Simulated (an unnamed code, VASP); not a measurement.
# CaICl (1T-CaClI, 1 layer): VASP beside the unnamed code

Wanted: the spread between two codes on one cell, functional and k mesh. Of the first pair: The structure shown is the start of the unnamed-code relaxation below; VASP solves that cell, so the two are compared at the walk's first step.

Method: plane waves, with VASP 6.6.1 beside it; PBE, in the unnamed code.

## 1. Set-up

The cell holds 3 atoms: 1 I, 1 Ca and 1 Cl. Its edges and angles: a = 4.156 Å, b = 4.156 Å, c = 25.198 Å, α = 90.0°, β = 90.0°, γ = 120.0°. Vacuum lies along c.

## 2. The unnamed code: relaxation, PBE

The unnamed code runs on its default PAW (the set named soft_2) files.

The two programs are compared at the cell with which this relaxation starts, whose forces are those of its first step.

input.yaml reads:

```yaml
crystal:
  lattice:
    - [4.156226, 0.0, 0.0]
    - [-2.078113, 3.5993972999, 0.0]
    - [0.0, 0.0, 25.1977508458]
  atoms:
    - { symbol: I, position: [0.6666666667, 0.3333333333, 0.4365468993] }
    - { symbol: Ca, position: [0.0, 0.0, 0.5133028232] }
    - { symbol: Cl, position: [0.3333333333, 0.6666666667, 0.5634531007] }
kpoints:
  mp_grid: { grid: [6, 6, 1] }
hamiltonian:
  xc: pbe
scf:
  occupations: { method: fermi_dirac, width: 0.05 }
  convergence: { dr2_threshold: 1.0e-08 }
efield:
  axis: 3
  dipole_correction: true
  ramp_position: 0.97
  ramp_width: 0.04
relax:
  f_tol: 0.01
  cell: { fix: [c, alpha, beta] }
output:
  write_potential: true
  write_density: true
  volumetric_format: npy
```

Launch:

```sh
dft run input.yaml --threads 4 --pin off --max-ram 8192MiB --backend cpu --events-out ev --progress --plain --runs-dir out
```

Numbers of over 12 decimals in the logs are rounded to 6 here.

The program printed:

```text
Warning: relax.cell: scf.convergence.dr2_threshold = 1e-8 eV is looser than the 3e-10 eV advised for a relaxation that steers and ends on the stress (1e-10 eV for each atom of the cell: 3). What an SCF threshold leaves in a stress goes as its square root, and in the free energy as the threshold itself, and one threshold admits the most on a small cell: [figures from the program's tests cut] Set scf.convergence.dr2_threshold to 3e-10 eV or tighter. The threshold is an SCF's pass mark: one that does not reach it within its budget of iterations ends unconverged, or closes short of it on a stop that the run arms, and scf.convergence.dr2_threshold's page says what that costs each kind of run
Engine: dft, aarch64-unknown-linux-gnu
Pseudopotentials: kind: paw
Pseudopotential: I, paw, valence charge 17, recommended cutoff 420 eV (normal), I.paw
Pseudopotential: Ca, paw, valence charge 10, recommended cutoff 420 eV (normal), Ca.paw
Pseudopotential: Cl, paw, valence charge 7, recommended cutoff 420 eV (normal), Cl.paw
Functional definition: PBE
  parameter kappa = 0.804
  parameter beta = 0.066725
  exchange = pbe_x(kappa = kappa, mu = beta*pi^2/3)
  correlation = pbe_c(beta = beta)
Crystal: 3 atoms, lattice volume = 376.956 Å³
Basis set: ecut = 420 eV, 7279 PW (Γ), exchange–correlation on 60×60×360 points (8 copies of the dense FFT grid, shifted against one another)
Bands: 21, of which v1, the nominal top of the filled ones, is band 17 counted from 1 (16 counted from 0)
Symmetry: 6 space group operations
Space group: P3m1 (ITA 156), of the structure as read, at distance tolerance 7.2e-5 Å
k-points: 7 of 36 (time reversal used)
Non-local potential: I, projectors of the file, l = 0: 2, l = 1: 2, l = 2: 2, l = 3: 2
Non-local potential: Ca, projectors of the file, l = 0: 3, l = 1: 2, l = 2: 2
Non-local potential: Cl, projectors of the file, l = 0: 2, l = 1: 2, l = 2: 2
PAW form: soft (Blöchl's): semilocal exchange-correlation on the pseudo side does not see the compensation charge
PAW one-centre angular grid: I, 590 points (default); XC on 64 Gauss nodes
PAW one-centre angular grid: Ca, 110 points (default); XC on 64 Gauss nodes
PAW one-centre angular grid: Cl, 110 points (default); XC on 64 Gauss nodes
Initial density: superposition of atomic densities (neutral atoms: chi_scale 0, normalization atom), corrected by the library's trained network
Initial wavefunctions: pseudopotential atomic-orbital guess
Functional: x = pbe(κ = 0.804, μ = 0.219515), c = pbe(β = 0.066725)
SCF iter   1: F=—  HF=-10415.209887 eV  |F-HF|=—  |Δ(HF+E_count)|=         —  Δρ=4.96e-4  dr2=4.64e-3  ethr=1.77e-3  p=0.068 e·Å  D=3.28e-2 V/Å  ΔV_dip=-0.83 eV  dr2_dipole=1.08e-6  V_vac-E_F(+/−)=3.79/4.62 eV  ⟨swp⟩=15.3  Hψ=1316  notcnv=0
efield: sawtooth ramp at fractional position 0.9700 (set: `efield.ramp_position`, or a place that a band, a saddle search or an elastic batch's reference lends), width 0.0400; the density the first Hamiltonian is built on has a dipole p = 0.068 e·Å; the dipole correction subtracts the counter field D = 3.28e-2 V/Å, which shifts the + side's vacuum level by -0.83 eV against the − side's; the planar-averaged density in the ramp window peaks in size at 4.3e-6 e/Å³
preconditioner: auto → Resta (q_TF=auto, 1.827 Å⁻¹)  ε∞=1.7  [insulator: Δε(μ)=3.581 eV  Ē_g=8.345 eV  σ=0.050 eV  W_gap=1.00  n_scr=44 (ndim 8)  ℏωp=7.2 eV  f_vac=0.731  D(μ)=0.00/eV (n_scr^D=0)  ε∞_Penn≈1.7  vacuum switching on, ρ_ref=5.1e-3 e/Å³]
SCF iter   2: F=—  HF=-10415.213901 eV  |F-HF|=—  |Δ(HF+E_count)|=   4.01e-3  Δρ=6.11e-4  dr2=5.48e-3  ethr=1.37e-5  p=0.066 e·Å  D=3.16e-2 V/Å  ΔV_dip=-0.80 eV  dr2_dipole=3.37e-4  V_vac-E_F(+/−)=3.89/4.69 eV  ⟨swp⟩=2.9  Hψ=365  notcnv=0
SCF iter   3: F=—  HF=-10415.212768 eV  |F-HF|=—  |Δ(HF+E_count)|=   1.13e-3  Δρ=2.81e-4  dr2=6.92e-4  ethr=1.37e-5  p=0.060 e·Å  D=2.86e-2 V/Å  ΔV_dip=-0.72 eV  dr2_dipole=9.34e-6  V_vac-E_F(+/−)=3.92/4.64 eV  ⟨swp⟩=2.0  Hψ=188  notcnv=0
SCF iter   4: F=—  HF=-10415.212855 eV  |F-HF|=—  |Δ(HF+E_count)|=   8.69e-5  Δρ=1.41e-4  dr2=1.68e-4  ethr=2.04e-6  p=0.060 e·Å  D=2.86e-2 V/Å  ΔV_dip=-0.72 eV  dr2_dipole=2.39e-5  V_vac-E_F(+/−)=3.92/4.64 eV  ⟨swp⟩=2.0  Hψ=215  notcnv=0
SCF iter   5: F=—  HF=-10415.212833 eV  |F-HF|=—  |Δ(HF+E_count)|=   2.20e-5  Δρ=5.67e-5  dr2=4.66e-5  ethr=4.95e-7  p=0.057 e·Å  D=2.72e-2 V/Å  ΔV_dip=-0.68 eV  dr2_dipole=2.24e-6  V_vac-E_F(+/−)=3.94/4.63 eV  ⟨swp⟩=2.1  Hψ=206  notcnv=0
[...]
Initial wavefunctions: pseudopotential atomic-orbital guess (no wavefunctions were taken with the density)
iter 1 solved again at ethr=1.12e-5 eV; its pass at ethr=3.10e-3 eV (dr2=3.80e-3 eV) is discarded
SCF iter   1: F=—  HF=-10415.262747 eV  |F-HF|=—  |Δ(HF+E_count)|=         —  Δρ=3.77e-4  dr2=1.81e-5  ethr=1.12e-5  p=0.042 e·Å  D=1.85e-2 V/Å  ΔV_dip=-0.47 eV  dr2_dipole=3.74e-7  V_vac-E_F(+/−)=4.25/4.72 eV  ⟨swp⟩=2.9  Hψ=1649  notcnv=0
efield: sawtooth ramp at fractional position 0.9700 (set: `efield.ramp_position`, or a place that a band, a saddle search or an elastic batch's reference lends), width 0.0400; the density the first Hamiltonian is built on has a dipole p = 0.042 e·Å; the dipole correction subtracts the counter field D = 1.85e-2 V/Å, which shifts the + side's vacuum level by -0.47 eV against the − side's; the planar-averaged density in the ramp window peaks in size at 4.2e-6 e/Å³
eigensolver tolerance schedule: the retry pair's looser diagonalisation over-reported the residual by 208.94 of it (diagonalisation noise at 3.09 of the residual, at the tolerance the schedule requests for it); recorded, not acted on — ethr = c·dr2/N_el stays at c = 1.0e-1
preconditioner: auto → Resta (q_TF=auto, 1.803 Å⁻¹)  ε∞=1.6  [insulator: Δε(μ)=4.008 eV  Ē_g=9.509 eV  σ=0.050 eV  W_gap=1.00  n_scr=44 (ndim 8)  ℏωp=7.3 eV  f_vac=0.733  D(μ)=0.00/eV (n_scr^D=0)  ε∞_Penn≈1.6  vacuum switching on, ρ_ref=6.6e-3 e/Å³]
SCF iter   2: F=—  HF=-10415.276145 eV  |F-HF|=—  |Δ(HF+E_count)|=   1.34e-2  Δρ=1.89e-4  dr2=6.14e-6  ethr=5.32e-8  p=0.042 e·Å  D=1.87e-2 V/Å  ΔV_dip=-0.47 eV  dr2_dipole=3.15e-7  V_vac-E_F(+/−)=4.26/4.73 eV  ⟨swp⟩=3.1  Hψ=257  notcnv=0
SCF iter   3: F=—  HF=-10415.281311 eV  |F-HF|=—  |Δ(HF+E_count)|=   5.17e-3  Δρ=7.95e-5  dr2=1.96e-6  ethr=1.81e-8  p=0.042 e·Å  D=1.85e-2 V/Å  ΔV_dip=-0.47 eV  dr2_dipole=1.01e-7  V_vac-E_F(+/−)=4.26/4.72 eV  ⟨swp⟩=3.4  Hψ=277  notcnv=0
SCF iter   4: F=—  HF=-10415.282654 eV  |F-HF|=—  |Δ(HF+E_count)|=   1.34e-3  Δρ=2.07e-5  dr2=1.85e-7  ethr=5.78e-9  p=0.042 e·Å  D=1.85e-2 V/Å  ΔV_dip=-0.47 eV  dr2_dipole=2.12e-8  V_vac-E_F(+/−)=4.26/4.72 eV  ⟨swp⟩=3.1  Hψ=265  notcnv=0
SCF iter   5: F=—  HF=-10415.282797 eV  |F-HF|=—  |Δ(HF+E_count)|=   1.43e-4  Δρ=4.04e-6  dr2=3.65e-8  ethr=5.43e-10  p=0.042 e·Å  D=1.85e-2 V/Å  ΔV_dip=-0.47 eV  dr2_dipole=6.81e-10  V_vac-E_F(+/−)=4.26/4.72 eV  ⟨swp⟩=3.0  Hψ=227  notcnv=0
SCF iter   6: F=-10415.282807 eV  HF=-10415.282806 eV  |F-HF|=4.09e-7  |Δ(HF+E_count)|=   9.80e-6  Δρ=6.88e-7  dr2=2.10e-9  ethr=2.94e-11  p=0.042 e·Å  D=1.85e-2 V/Å  ΔV_dip=-0.47 eV  dr2_dipole=1.74e-10  V_vac-E_F(+/−)=4.26/4.72 eV  ⟨swp⟩=12.6  Hψ=1133  notcnv=0
SCF 6 converged in 6 iterations: F = -10415.282807 eV  dr2 = 2.10e-9
relax step   6: F+E_penalty+E_count = -10415.28280673 eV  Δ(F+E_penalty+E_count) = -4.277e-4 eV  max|allowed force component| = 4.453e-3 eV/Å  Δτ_max = 0.0000 Å  P = -0.001 GPa  Ω = 408.777 Å³  fix = [c, alpha, beta]  reactions: c +0.004 GPa  stress off target by 3.18e-3 GPa on what of the cell is left free  SCF on the basis re-selected at this cell (its energy is not comparable with the rows above)  (6 SCF iters)
basis re-selected at this cell: Δ(F+E_penalty+E_count) = -4.277e-4 eV, ΔP = -0.000 GPa vs the last step (what re-selecting the basis moved, of the pressure what is left beyond the Pulay correction that the steps carried, after the strain that the cell walked since its last selection, with what the two solves' SCF thresholds leave and, on support functions, any second-order correction that the steps lacked; it is no m [...]
WARN: The output density's exchange-correlation potential varies sharply where the density is thin. Do not read a vacuum level from v_tot or v_xc, or from such a field of the output density. On a cell that repeats whose density bears no net charge and no dipole along the vacuum's axis use v_es (v_loc + v_h of the components); under efield.dipole_correction with no amplitude use v_es + v_field, which holds any externa [...]
SCF converged after 6 iterations
Free energy (F): -10415.282807 eV
Harris-Foulkes:  -10415.282806 eV  (|F-HF|=4.09e-7)
Internal energy: -10415.282807 eV  (E = F + TS)
E sigma→0 (E₀):  -10415.282807 eV
Fermi energy:    -1.949497 eV
Dipole field:    D = 0.018476 V/Å  (p = 0.041737 e·Å, saw-weighted, corrected)
Work function:   Φ+ = 4.2559 eV   Φ− = 4.7215 eV
Levels:          The Fermi level and band energies are counted from a zero that moves with the ramp; work functions are not
--- Per-component energies (eV) ---
  E_band       = -840.272311
  E_kinetic    = 627.414328
  E_local      = -20849.488828  (includes V_loc(G=0)·N_el)
  E_nonlocal   = 1.473062
  E_hartree    = 10140.753917
  E_xc         = -372.864174
  E_vxc        = -422.309310  (∫ρ·V_xc dr)
  E_paw        = -6334.443824  (= ΣΔE_a)
  E_vpaw       = -478.940658  (= ΣTr[D̂ρ^β])
  E_aug_tail   = 0.000076  (compensation charges beyond the density's cutoff)
  E_efield     = 0.000386  (sawtooth field / dipole correction)
  E_vefield    = 0.071478  (∫n·V_field dr)
  E_ewald      = 6371.872252
  E_smearing   = -0.000000  (= −TS)
  E_closure    = 0.000000  (closes the sum)
  Σ components = -10415.282807   (vs F -10415.282807, Δ=0.00e0)
--- Forces (eV/Å), atoms counted from 1 ---
  atom   1  I      0.00000000     0.00000000    -0.00445434
  atom   2  Ca     0.00000000    -0.00000000     0.00280781
  atom   3  Cl     0.00000000    -0.00000000     0.00164325
  max |Σ_I F_I| component: 3.28e-6 eV/Å
--- Stress (GPa, compression-positive) ---
       -0.003180       0.000000       0.000000
        0.000000      -0.003180       0.000000
        0.000000       0.000000       0.004087
  P = ⅓ Tr σ = -0.0008 GPa (-0.008 kbar)
--- Band table (eV; the first three rows and the last of 7) ---
  k-point 0: bands = [... 13 lower, -6.3477, -4.8611, -3.9430, -3.9430, 0.4220, 0.7356, 0.7356, 0.9417]
  k-point 1: bands = [... 13 lower, -6.3545, -4.8232, -4.4989, -4.0868, 0.4675, 0.9018, 0.9904, 1.2002]
  k-point 2: bands = [... 13 lower, -6.3708, -5.3551, -4.7372, -4.3365, 0.1902, 1.2691, 1.4600, 1.7075]
  k-point 6: bands = [... 13 lower, -6.3249, -5.2782, -5.2374, -4.7889, 0.8856, 1.0073, 1.3690, 1.8904]
--- Relaxed structure (5 steps of the walk, 5 accepted, 1 SCFs on fresh bases) ---
  F+E_penalty+E_count = -10415.28280673 eV   max|allowed force component| = 4.453e-3 eV/Å   (the final SCF, on the basis selected at the relaxed cell)
  cell:  # Å, volume = 408.7769 Å³
    - [4.328097, 0.0, 0]
    - [-2.164049, 3.748242, 0]
    - [0, 0, 25.1977508458]
  atoms:
    - { symbol: I, position: [0.666667, 0.333333, 0.437811] }
    - { symbol: Ca, position: [0, 0.0, 0.512296] }
    - { symbol: Cl, position: [0.333333, 0.666667, 0.563195] }
```

Wall time 10 s (4 threads of Arm Neoverse V1, shared host); peak memory 0.65 GiB.

In the SCF lines HF is the Harris–Foulkes energy and dr2 the Hartree energy of the density residual, in eV; the loop may stop once dr2 is under the threshold and the program's other checks hold. Hψ counts applications of the Hamiltonian.

## 3. VASP: single point, PBE, start cell, pair 1

The same cell, functional, mesh and smearing now go to VASP, with its own data sets.

Lines of VASP's logs that name or quote its potential files are left out.

INCAR reads:

```
SYSTEM = CaICl
PREC = Accurate
ENCUT = 400
EDIFF = 1E-06
NELM = 120
ISMEAR = -1
SIGMA = 0.05
LREAL = .FALSE.
ALGO = Normal
GGA = PE
NBANDS = 18
LORBIT = 11
LWAVE = .FALSE.
LCHARG = .FALSE.
ISIF = 2
LDIPOL = .TRUE.
IDIPOL = 3
DIPOL = 0.5 0.5 0.505
LVHAR = .TRUE.
LASPH = .TRUE.
GGA_COMPAT = .FALSE.
EFERMI = MIDGAP
NELMDL = -8
```

POSCAR reads:

```
CaICl
1.0
    4.1562260000      0.0000000000      0.0000000000
   -2.0781130000      3.5993970000      0.0000000000
    0.0000000000      0.0000000000     25.1977510000
I Ca Cl
1 1 1
Direct
    0.6666666667      0.3333333333      0.4365468966
    0.0000000000      1.0000000000      0.5133028341
    0.3333333334      0.6666666666      0.5634531034
```

KPOINTS reads:

```
Automatic mesh
0
Gamma
6 6 1
0 0 0
```

The projector-augmented-wave data sets are I, Ca_sv and Cl (PBE family, release 64).

Launch:

```sh
mpirun -np 1 vasp_std
```

The program printed:

```text
[banner, memory and clock lines left out]
running    1 mpi-ranks, on    1 nodes
 distrk:  each k-point on    1 cores,    1 groups
 distr:  one band on    1 cores,    1 groups

 POSCAR found type information on POSCAR I CaCl
 POSCAR found :  3 types and       3 ions
 LDA part: xc-table for (Slater+PW92), standard interpolation
 POSCAR, INCAR and KPOINTS ok, starting setup
 FFT: planning ... GRIDC
 FFT: planning ... GRID_SOFT
 FFT: planning ... GRID
 WAVECAR not read
 entering main loop
       N       E                     dE             d eps       ncg     rms          rms(c)
DAV:   1     0.133872878664E+03    0.13387E+03   -0.87583E+03   332   0.768E+02
DAV:   2     0.557890281952E+01   -0.12829E+03   -0.12526E+03   344   0.186E+02
DAV:   3    -0.107177399056E+02   -0.16297E+02   -0.16247E+02   400   0.592E+01
DAV:   4    -0.114199731901E+02   -0.70223E+00   -0.70083E+00   416   0.102E+01
DAV:   5    -0.114333257716E+02   -0.13353E-01   -0.13345E-01   376   0.174E+00
DAV:   6    -0.114337391894E+02   -0.41342E-03   -0.41332E-03   416   0.273E-01
DAV:   7    -0.114337477151E+02   -0.85257E-05   -0.85252E-05   384   0.351E-02
DAV:   8    -0.114337479423E+02   -0.22725E-06   -0.22718E-06   408   0.594E-03    0.518E+00
DAV:   9    -0.112325080432E+02    0.20124E+00   -0.39969E-01   332   0.319E+00    0.307E+00
DAV:  10    -0.112050286801E+02    0.27479E-01   -0.27514E-01   368   0.286E+00    0.113E+00
DAV:  11    -0.112046124786E+02    0.41620E-03   -0.24638E-02   384   0.113E+00    0.305E-01
DAV:  12    -0.112044044938E+02    0.20798E-03   -0.20274E-03   368   0.272E-01    0.157E-01
DAV:  13    -0.112038731807E+02    0.53131E-03   -0.79128E-04   384   0.165E-01    0.429E-02
DAV:  14    -0.112037844972E+02    0.88683E-04   -0.18335E-04   384   0.757E-02    0.511E-02
[...]
DAV:  19    -0.112045021260E+02   -0.73807E-04   -0.50486E-06   360   0.907E-03    0.698E-03
DAV:  20    -0.112045748395E+02   -0.72713E-04   -0.25326E-06   344   0.676E-03    0.257E-03
DAV:  21    -0.112046169731E+02   -0.42134E-04   -0.11488E-06   320   0.395E-03    0.416E-03
DAV:  22    -0.112046370888E+02   -0.20116E-04   -0.58357E-07   296   0.320E-03    0.157E-03
DAV:  23    -0.112046417197E+02   -0.46309E-05   -0.10237E-07   304   0.128E-03    0.824E-04
DAV:  24    -0.112046452792E+02   -0.35595E-05   -0.74871E-08   276   0.821E-04    0.387E-04
DAV:  25    -0.112046465091E+02   -0.12299E-05   -0.36155E-08   272   0.558E-04    0.288E-04
DAV:  26    -0.112046468432E+02   -0.33409E-06   -0.95941E-09   298   0.295E-04
   1 F= -.11204647E+02 E0= -.11204647E+02  d E =-.116985E-15
```

Hardware: 1 MPI rank of Intel Xeon Platinum 8559C (Emerald Rapids), shared host.

(Part 1 of 2 ends here.)

[Lines on the potential files, build, host, timing and source positions are cut from VASP's logs without a mark.]

[Logs are printed without paths, hosts, clocks, repeated set-up lines and the standing remarks that a program may print on its own settings, such as how far it seeks lower states.]

[Hosts, paths, dates, database ids (printed as entryN), source tags and the programs' standing remarks are cut or masked in the printed files.]

[VASP runs that did not converge can be left out without a line of their own.]
